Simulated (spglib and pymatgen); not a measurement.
**Ti₂FeS₄ structure problem**

```yaml
crystal:
  lattice:
    - [6.42529, -1.68111, 0.00000]
    - [6.42529, 1.68111, 0.00000]
    - [-2.67044, 0.00000, 5.26990]
  atoms:
    - { symbol: Ti, position: [0.25510, 0.25510, 0.24494] }
    - { symbol: Ti, position: [0.74490, 0.74490, 0.75506] }
    - { symbol: Fe, position: [0.00000, 0.00000, 0.00000] }
    - { symbol: S, position: [0.88137, 0.88137, 0.20649] }
    - { symbol: S, position: [0.11863, 0.11863, 0.79351] }
    - { symbol: S, position: [0.37638, 0.37638, 0.70903] }
    - { symbol: S, position: [0.62362, 0.62362, 0.29097] }
```

**Question.** Give it as an XYZ file.

**Answer.** 
```xyz
7
Lattice="6.4253 -1.6811 0.0000 6.4253 1.6811 0.0000 -2.6704 0.0000 5.2699" Properties=species:S:1:pos:R:3 pbc="T T T"
Ti     2.6241     0.0000     1.2908
Ti     7.5561     0.0000     3.9791
Fe     0.0000     0.0000     0.0000
S     10.7747     0.0000     1.0882
S     -0.5946     0.0000     4.1817
S      2.9433     0.0000     3.7365
S      7.2369     0.0000     1.5334
```

Coordinates from mp-9942 of the Materials Project (computed, not measured). By spglib and pymatgen, symprec 0.01 Å.
